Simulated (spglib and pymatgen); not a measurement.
```yaml
crystal:
  lattice:
    - [5.51710, 0.00000, 0.00000]
    - [-2.75855, 4.77795, 0.00000]
    - [0.00000, 0.00000, 5.62377]
  atoms:
    - { symbol: Zr, position: [0.00000, 0.00000, 0.00000] }
    - { symbol: H, position: [0.66667, 0.33333, 0.45859] }
    - { symbol: H, position: [0.33333, 0.66667, 0.54141] }
    - { symbol: P, position: [0.66667, 0.33333, 0.70828] }
    - { symbol: P, position: [0.33333, 0.66667, 0.29172] }
    - { symbol: O, position: [0.35988, 0.16315, 0.78677] }
    - { symbol: O, position: [0.64012, 0.83685, 0.21323] }
    - { symbol: O, position: [0.83685, 0.19673, 0.78677] }
    - { symbol: O, position: [0.16315, 0.80327, 0.21323] }
    - { symbol: O, position: [0.80327, 0.64012, 0.78677] }
    - { symbol: O, position: [0.19673, 0.35988, 0.21323] }
```

Question: Write the same structure as an XYZ file.

Answer: 
```xyz
11
Lattice="5.5171 0.0000 0.0000 -2.7586 4.7779 0.0000 0.0000 0.0000 5.6238" Properties=species:S:1:pos:R:3 pbc="T T T"
Zr     0.0000     0.0000     0.0000
H      2.7586     1.5926     2.5790
H      0.0000     3.1853     3.0448
P      2.7586     1.5926     3.9832
P      0.0000     3.1853     1.6406
O      1.5354     0.7795     4.4246
O      1.2231     3.9984     1.1992
O      4.0743     0.9400     4.4246
O     -1.3157     3.8380     1.1992
O      2.6659     3.0585     4.4246
O      0.0926     1.7195     1.1992
```

Coordinates from mp-643013 of the Materials Project (computed, not measured). (spglib and pymatgen; tolerance 0.01 Å.)
